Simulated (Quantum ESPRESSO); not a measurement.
```yaml
crystal:
  lattice:
    - [4.49298, 0.00000, 0.00000]
    - [-2.24649, 3.89103, 0.00000]
    - [0.00000, 0.00000, 7.77006]
  atoms:
    - { symbol: Ba, position: [0.00000, 0.00000, 0.00000] }
    - { symbol: Mg, position: [0.66667, 0.33333, 0.37726] }
    - { symbol: Mg, position: [0.33333, 0.66667, 0.62274] }
    - { symbol: As, position: [0.66667, 0.33333, 0.72476] }
    - { symbol: As, position: [0.33333, 0.66667, 0.27524] }
```
The cell comes from the Materials Project (a computed structure). It is Ba(MgAs)2 in P-3m1; whether this form has been observed was not checked. Stability against distortions was not tested. Forces on the atoms reach 0.17 eV/Å at this level.

A lattice sum over point charges, one formal value an element (Ba +2, Mg +2, As -3), with no Sternheimer factor, costs far less than a self-consistent run. Taken along the main axis of each site's self-consistent tensor, it gives:

```
site             V along that axis, point charges (a.u.)
---------------  ---------------------------------------
Ba (atom 1)                                       -0.005
As (atoms 4, 5)                                    0.002
```

Task: How do the values of PBE PAW (JTH datasets; density from pw.x of a modified build of Quantum ESPRESSO, gradients reconstructed from it by a script) compare?

Result: 
```json
[
 {"site": "Ba", "Vzz, PAW (a.u.)": "-0.435", "PAW over point charges": "80"},
 {"site": "As", "Vzz, PAW (a.u.)": "-0.051", "PAW over point charges": "–"}
]
```
  Cores are frozen. Against all-electron runs on small test molecules, this scheme's |Vzz| missed by −8 % on As. Ba had no test against all-electron runs. Spin–orbit coupling is left out, a limit on Ba.
